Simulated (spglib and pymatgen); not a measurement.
**CrPd3: a form to analyse**

```
CrPd3
1.0
    3.89088     0.00000     0.00000
    0.00000     3.89088     0.00000
    0.00000     0.00000     3.89088
Cr Pd
1 3
Cartesian
  0.00000   0.00000   0.00000
  0.00000   1.94544   1.94544
  1.94544   0.00000   1.94544
  1.94544   1.94544   0.00000
```

Compute the reciprocal basis b1, b2, b3 (a_i·b_j = 2π δ_ij).

rows in 1/Å:
```
1.6148  0.0000  0.0000
0.0000  1.6148  0.0000
0.0000  0.0000  1.6148
```

Zone volume 4.211 Å⁻³.

How many irreducible k-points remain of a Γ-centred 10×10×10 mesh, with time reversal?

56 of 1000.

The structure is the DFT-relaxed one (GGA, GGA+U or r2SCAN) of Materials Project entry mp-865786. Analysis: spglib and pymatgen, 0.01 Å.
